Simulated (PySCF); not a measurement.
Gas-phase reaction: SnCl4 + 3 SnH2 ⇌ 4 SnHCl + H2

Method: PySCF energies (xtb for GFN2) plus ideal-gas RRHO corrections (1 bar). † marks an energy on the PBE0/def2-TZVP geometry and frequencies; other levels use their own. CCSD(T) freezes the core. All species are closed-shell singlets. B3LYP is the form with VWN-RPA correlation. Sn: scalar-relativistic def2 core potential, no spin-orbit coupling. SnH2, SnHCl: computed as isolated molecules; such fragments, hydroxides, amides, oligomers or adducts are transient or little studied in the gas. CCSD(T) isn't extrapolated to the basis-set limit; its ΔH°(298 K) is -92.9 kJ in def2-SVP and -118.7 kJ in def2-TZVPP. The harmonic model lacks anharmonicity and excited electronic states, which grow with temperature; levels with a mode under 35 cm⁻¹ are left out. Soft modes under 120 cm⁻¹ make the harmonic entropy rough for SnCl4.

| level | ΔE electronic, kJ | ΔH°(298 K), kJ | ΔS°(298 K), J/K | ΔG°(1600 K), kJ |
|---|---|---|---|---|
| B3LYP/def2-TZVP† | -180 | -178 | 170 | -441 |
| CCSD(T)/def2-SVP† | -95 | -93 | 170 | -356 |
| GFN2-xTB | -285 | -289 | 162 | -543 |
| PBE/def2-TZVP† | -170 | -168 | 170 | -431 |
| PBE0/def2-QZVP† | -146 | -144 | 170 | -407 |
| PBE0/def2-TZVP | -144 | -142 | 170 | -405 |
| r2SCAN/def2-TZVP† | -148 | -146 | 170 | -409 |
| LDA/def2-TZVP† | -131 | -130 | 170 | -392 |
ΔH° is lowest at GFN2-xTB and highest at CCSD(T)/def2-SVP†. No reference value is set beside these.
